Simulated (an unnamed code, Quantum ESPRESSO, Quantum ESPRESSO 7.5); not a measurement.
# Band edges of 1T-CaClBr, 1 layer under strain

How do the band edges of 1T-CaClBr, 1 layer move against the vacuum when the sheet is stretched?

Program: Quantum ESPRESSO 7.5. Level of theory: plane-wave DFT, PBE, GBRV ultrasoft pseudopotentials (geometry by the unnamed code with PAW datasets; geometry under PBE). Results are calculated unless marked as measured.

This is a report of a sequence of runs, with most program output left out.

## Step 1: Set-up

The cell holds 3 atoms: 1 Br, 1 Ca and 1 Cl. Cell: a = 4.016 Å, b = 4.016 Å, c = 18.135 Å, α = 90.0°, β = 90.0°, γ = 120.0°. It derives from CaClBr. Vacuum lies along c.

This sheet is a model structure: its symmetry is held, and its stability is not tested here.

## Step 2: Relaxation with the unnamed code

A relaxation in the unnamed code fixes the structure of this slab for the runs on it.

input.yaml

```yaml
crystal:
  lattice:
    - [4.016226, 0.0, 0.0]
    - [-2.008113, 3.4781537433, 0.0]
    - [0.0, 0.0, 18.1347903358]
  atoms:
    - { symbol: Br, position: [0.6666666667, 0.3333333333, 0.4135697111] }
    - { symbol: Ca, position: [0.0, 0.0, 0.5088719605] }
    - { symbol: Cl, position: [0.3333333333, 0.6666666667, 0.5864302889] }
kpoints:
  mp_grid: { grid: [12, 12, 1] }
hamiltonian:
  xc: pbe
scf:
  occupations: { method: fermi_dirac, width: 0.05 }
  convergence: { dr2_threshold: 1.0e-08 }
efield:
  axis: 3
  dipole_correction: true
  ramp_position: 0.97
  ramp_width: 0.04
relax:
  f_tol: 0.01
  cell: { fix: [c, alpha, beta] }
output:
  write_potential: true
  write_density: true
  volumetric_format: npy
```

Command:

```
dft run input.yaml --threads 2 --pin off --max-ram 4096MiB --backend cpu --events-out ev --progress --plain --runs-dir out
```

Run time: 18 s. Hardware: 2 threads of Arm Neoverse V2, shared host; peak memory 0.47 GiB; 35 s of CPU time.

Step by step:

```
step  energy less that of the first step (eV)  largest force component (eV/Å)  pressure (GPa)  volume (Å³)
   1                                   0.0000                          0.3423            0.59       253.33
   2                                  -0.0537                          0.1648            0.27       266.76
   3                                  -0.0661                          0.0616            0.10       276.18
   4                                  -0.0666                          0.0418           -0.06       278.01
   5                                  -0.0670                          0.0009            0.00       277.78
  6*                                  -0.0673                          0.0009            0.00       277.78
```

Relaxation steps marked * repeat the geometry before them on a plane-wave basis chosen anew for their cell, so energy and pressure can jump there.

```
cell as run  before  after  change
      a (Å)   4.016  4.206  +4.7 %
      b (Å)   4.016  4.206  +4.7 %
```

The atoms that moved most (Å, along periodic axes as changes of fractional coordinates times the final cell, across vacuum about the mean position):

```
atom     dx     dy      dz  length
 Br1  0.000  0.000   0.099   0.099
 Cl3  0.000  0.000  -0.075   0.075
 Ca2  0.000  0.000  -0.024   0.024
```

Final coordinates:

```cif
data_structure
_symmetry_space_group_name_H-M 'P 1'
_symmetry_Int_Tables_number 1
_cell_length_a 4.2056
_cell_length_b 4.2056
_cell_length_c 18.1348
_cell_angle_alpha 90.000
_cell_angle_beta 90.000
_cell_angle_gamma 120.000
_cell_volume 277.78
loop_
_atom_site_label
_atom_site_type_symbol
_atom_site_fract_x
_atom_site_fract_y
_atom_site_fract_z
_atom_site_occupancy
Br1 Br 0.66667 0.33333 0.41901 1
Ca2 Ca 0.00000 0.00000 0.50754 1
Cl3 Cl 0.33333 0.66667 0.58232 1
```

Numbers from this step:

| Property | Result |
| --- | --- |
| free energy | -5686.2356 eV |
| Fermi energy | -1.935 eV |
| gap by band count | 5.208 eV |
| symmetry operations | 6 |
| dipole along the normal | 0.02360 e·Å |
| vacuum level at the upper face over a Fermi level inside the gap | 4.909 eV |
| vacuum level at the lower face over a Fermi level inside the gap | 5.187 eV |

## Step 3: The script

Under ESM bc1 levels count from the vacuum, or from the mean of the two vacuum levels where the sheet has a dipole, so band edges at unlike strains can be compared.

Level of this step: plane-wave DFT, PBE, GBRV ultrasoft pseudopotentials (Quantum ESPRESSO 7.5).

run.py

```python
import json
import numpy as np
from ase import Atoms
from ase.calculators.espresso import Espresso, EspressoProfile

profile = EspressoProfile(command='mpirun -n 2 pw.x -nk 2', pseudo_dir='../pseudo')
pseudopotentials = {'Br': 'br_pbe_v1.4.uspp.F.UPF', 'Ca': 'ca_pbe_v1.uspp.F.UPF', 'Cl': 'cl_pbe_v1.4.uspp.F.UPF'}
system = {'ecutwfc': 40, 'ecutrho': 200, 'occupations': 'smearing', 'smearing': 'fd', 'degauss': 0.002}


def calculator(name, kpts, **extra):
    data = dict(control=dict(tprnfor=True, verbosity='high', disk_io='none'),
                system=system | extra,
                electrons=dict(conv_thr=1e-09, mixing_beta=0.4, mixing_mode='plain',
                               electron_maxstep=100))
    return Espresso(profile=profile, directory=name, pseudopotentials=pseudopotentials, kpts=kpts, input_data=data)


def centre(atoms):
    z = atoms.positions[:, 2]
    atoms.positions[:, 2] -= (z.max() + z.min()) / 2  # ESM wants the slab about z = 0
    return atoms

sheet = Atoms(
    ['Br', 'Ca', 'Cl'],
    scaled_positions=[
        [0.6666666667, 0.3333333333, 0.4190114481],
        [0.0000000000, 0.0000000000, 0.5075434821],
        [0.3333333333, 0.6666666667, 0.5823170303]],
    cell=[
        [4.205634951848, 0.000000000000, 0.000000000000],
        [-2.102817475924, 3.642186707344, 0.000000000000],
        [0.000000000000, 0.000000000000, 18.134790335800]],
    pbc=True)

rows = []
for strain in [-0.03, -0.015, 0.0, 0.015, 0.03]:
    atoms = sheet.copy()
    atoms.set_cell(sheet.cell.array * [[1 + strain], [1 + strain], [1]], scale_atoms=True)
    atoms = centre(atoms)
    atoms.calc = calculator(f's{strain:+.3f}', (12, 12, 1), assume_isolated='esm', esm_bc='bc1', nbnd=16)
    energy = atoms.get_potential_energy()
    levels = np.array([atoms.calc.get_eigenvalues(kpt=i) for i in range(len(atoms.calc.get_ibz_k_points()))])
    top, bottom = levels[:, 11].max(), levels[:, 12].min()
    direct = (levels[:, 12] - levels[:, 11]).min()
    rows.append([strain, energy, top, bottom, direct])
    print(f'strain {strain:+.3f}: E = {energy:.5f} eV, valence top {top:.3f}, conduction bottom {bottom:.3f}, '
          f'gap {bottom - top:.3f}, least direct gap {direct:.3f} eV')

x, energy, top, bottom, direct = np.array(rows).T
area = np.linalg.norm(np.cross(*sheet.cell[:2]))
stiffness = np.polyfit(x, energy, 2)[0] / area * 16.0218  # C11 + C12, heights clamped
print(f'valence and conduction edges move by {np.polyfit(x, top, 1)[0]:.2f} and {np.polyfit(x, bottom, 1)[0]:.2f} eV per unit biaxial strain')
print(f'C11 + C12 with clamped heights: {stiffness:.1f} N/m')
json.dump(dict(rows=rows, stiffness=stiffness), open('result.json', 'w'))
```

Command:

```
OMP_NUM_THREADS=1 python run.py
```

Read from the output:

| Quantity | Value |
| --- | --- |
| biaxial stiffness | 46.86 N/m |

The band edge from the vacuum level by biaxial strain:

```csv
biaxial strain (%),valence top (eV),conduction bottom (eV)
-3.00,-7.59,-2.46
-1.50,-7.63,-2.45
0.00,-7.66,-2.45
1.50,-7.68,-2.45
3.00,-7.70,-2.46
```

Gap against biaxial strain:

```csv
biaxial strain (%),on the mesh (eV),least direct (eV)
-3.00,5.13,5.56
-1.50,5.18,5.54
0.00,5.21,5.45
1.50,5.23,5.36
3.00,5.24,5.28
```

Table of energy over the lowest by biaxial strain:

| biaxial strain (%) | energy over the lowest (meV) |
| --- | --- |
| -3.00 | 42.4 |
| -1.50 | 10.0 |
| 0.00 | 0 |
| 1.50 | 10.1 |
| 3.00 | 38.2 |

## Step 4: The script: RPBE, GBRV ultrasoft

Level of this step: plane-wave DFT, RPBE, GBRV ultrasoft pseudopotentials made under PBE (Quantum ESPRESSO 7.5). input_dft overrides the functional of the files.

run.py, as its differences from the input of step 3:

```diff
@@ -7,3 +7,3 @@
 pseudopotentials = {'Br': 'br_pbe_v1.4.uspp.F.UPF', 'Ca': 'ca_pbe_v1.uspp.F.UPF', 'Cl': 'cl_pbe_v1.4.uspp.F.UPF'}
-system = {'ecutwfc': 40, 'ecutrho': 200, 'occupations': 'smearing', 'smearing': 'fd', 'degauss': 0.002}
+system = {'ecutwfc': 40, 'ecutrho': 200, 'input_dft': 'rpbe', 'occupations': 'smearing', 'smearing': 'fd', 'degauss': 0.002}
```

Command:

```
OMP_NUM_THREADS=1 python run.py
```

This step gave:

```
biaxial stiffness : 49.30 N/m
```

Band edge from the vacuum level against biaxial strain:

```
biaxial strain (%)  valence top (eV)  conduction bottom (eV)
             -3.00             -7.53                   -2.27
             -1.50             -7.57                   -2.26
              0.00             -7.60                   -2.26
              1.50             -7.62                   -2.26
              3.00             -7.64                   -2.27
```

The gap by biaxial strain:

| biaxial strain (%) | on the mesh (eV) | least direct (eV) |
| --- | --- | --- |
| -3.00 | 5.26 | 5.69 |
| -1.50 | 5.31 | 5.71 |
| 0.00 | 5.34 | 5.62 |
| 1.50 | 5.36 | 5.54 |
| 3.00 | 5.37 | 5.45 |

The energy over the lowest by biaxial strain:

| biaxial strain (%) | energy over the lowest (meV) |
| --- | --- |
| -3.00 | 118 |
| -1.50 | 55.7 |
| 0.00 | 17.3 |
| 1.50 | 0 |
| 3.00 | 1.79 |

## Step 5: A check by hand

Under equal strain ε in the plane, E = A (C11 + C12) ε². From the points at ±1.5 %: d²E/dε² = (10.01 + 10.07 − 2 × 0.00) meV / 0.015² = 89 eV, and 89/(2 × 15.318 Å²) × 16.02 = 47 N/m.

## Step 6: What came out

```yaml
c11_c12_heights_clamped_pbe_gbrv_ultrasoft: 47 N/m
gap_on_the_mesh_at_zero_strain_pbe_gbrv_ultrasoft: 5.21 eV
valence_top_below_the_mean_of_the_two_vacuum_levels_at_zero_strain_pbe_gbrv_ultrasoft: 7.66 eV
shift_of_the_valence_top_per_unit_biaxial_strain_pbe_gbrv_ultrasoft: -1.8 eV
shift_of_the_conduction_bottom_per_unit_biaxial_strain_pbe_gbrv_ultrasoft: 0.1 eV
c11_c12_heights_clamped_rpbe_gbrv_ultrasoft_made_under_pbe: 49 N/m
gap_on_the_mesh_at_zero_strain_rpbe_gbrv_ultrasoft_made_under_pbe: 5.34 eV
valence_top_below_the_mean_of_the_two_vacuum_levels_at_zero_strain_rpbe_gbrv_ultrasoft_made_under_pbe: 7.60 eV
shift_of_the_valence_top_per_unit_biaxial_strain_rpbe_gbrv_ultrasoft_made_under_pbe: -1.8 eV
shift_of_the_conduction_bottom_per_unit_biaxial_strain_rpbe_gbrv_ultrasoft_made_under_pbe: -0.1 eV
```

What this shows: The sheet's biaxial stiffness comes to 47 N/m and its gap at zero strain to 5.21 eV (PBE, GBRV ultrasoft). From −3 % to +3 % the gap on the mesh goes from 5.13 to 5.24 eV; it is indirect at every strain. Heights are clamped under strain, which makes a sheet with several atomic planes too stiff. Zero strain is the PBE cell; under RPBE the energy is lowest near +2.0 %, so its stiffness is taken away from its own minimum. Semilocal gaps are too small. The sheet carries a dipole, so the two faces have unlike vacuum levels and the zero lies between them. Spin-orbit coupling is left out; depending on the atoms that carry the levels of interest, it can split and shift them by tens to hundreds of meV.

[Logs are printed without paths, hosts, clocks, repeated set-up lines and the standing remarks that a program may print on its own settings, such as how far it seeks lower states.]

[Hosts, paths, dates, database ids (printed as entryN), source tags and the programs' standing remarks are cut or masked in the printed files.]

[Maps of the electrostatic potential energy from the unnamed code leave out the sawtooth potential of an applied field or a dipole correction, so their vacuum need not be flat; planar profiles and work functions include it.]
